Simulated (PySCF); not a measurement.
Gas-phase reaction: H₂BNH₂ + 2 BH + 2 N ⇌ borazine

Computed with PySCF and rigid-rotor harmonic-oscillator thermochemistry at 1 bar. † marks an energy on the PBE0/def2-TZVP geometry and frequencies; other levels use their own. CCSD(T) freezes the core. Open shells (unrestricted): N (multiplicity 4); the rest are closed-shell singlets. B3LYP is the form with VWN-RPA correlation. H₂BNH₂: computed as isolated molecules; such fragments, hydroxides, amides, oligomers or adducts are transient or little studied in the gas. CCSD(T) isn't extrapolated to the basis-set limit.

PBE/def2-SVP gives ΔH°(298 K) = -2440 kJ.

### Question
What do PBE0/def2-SVP†, B3LYP/def2-TZVP†, CCSD(T)/def2-SVP† give?

### Answer
PBE0/def2-SVP†: -2380 kJ; B3LYP/def2-TZVP†: -2257 kJ; CCSD(T)/def2-SVP†: -2137 kJ. For scale, ΔH°(298 K) is -2440 kJ at this level, -2281 kJ at ωB97M-V/def2-TZVP†, and runs from -3012 to -1648 kJ over the 18 levels computed († marks an energy on the PBE0/def2-TZVP geometry).
